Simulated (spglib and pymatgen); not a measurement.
## Hf$_{2}$S in P6₃/mmc

```cif
data_Hf4S2
_chemical_formula_sum 'Hf4 S2'
_space_group_name_H-M_alt 'P63/mmc'
_space_group_IT_number 194
_space_group_name_Hall '-P 6c 2c'
_cell_length_a 3.37427
_cell_length_b 3.37427
_cell_length_c 11.71741
_cell_angle_alpha 90.000
_cell_angle_beta 90.000
_cell_angle_gamma 120.000
loop_
_atom_site_label
_atom_site_type_symbol
_atom_site_symmetry_multiplicity
_atom_site_Wyckoff_symbol
_atom_site_fract_x
_atom_site_fract_y
_atom_site_fract_z
_atom_site_occupancy
Hf1 Hf 4 f 0.33333 0.66667 0.10019 1
S1 S 2 b 0.00000 0.00000 0.25000 1
```

Question: What layers does a cut along (100) meet, and what is the surface unit cell?

Answer: Surface mesh 3.374 Å × 11.717 Å, angle 90.0°, area 39.54 Å². The stacking repeats (up to a lateral shift) every 2.922 Å. Layers (atoms within 0.1 Å grouped), per mesh:

| layer | height (Å) | atoms | gap to next (Å) |
|---|---|---|---|
| 1 | 0.00 | S2 | 0.97 |
| 2 | 0.97 | Hf2 | 0.97 |
| 3 | 1.95 | Hf2 | 0.97 |

The structure is the DFT-relaxed one (GGA, GGA+U or r2SCAN) of Materials Project entry mp-10000. Analysis: spglib and pymatgen, 0.01 Å.
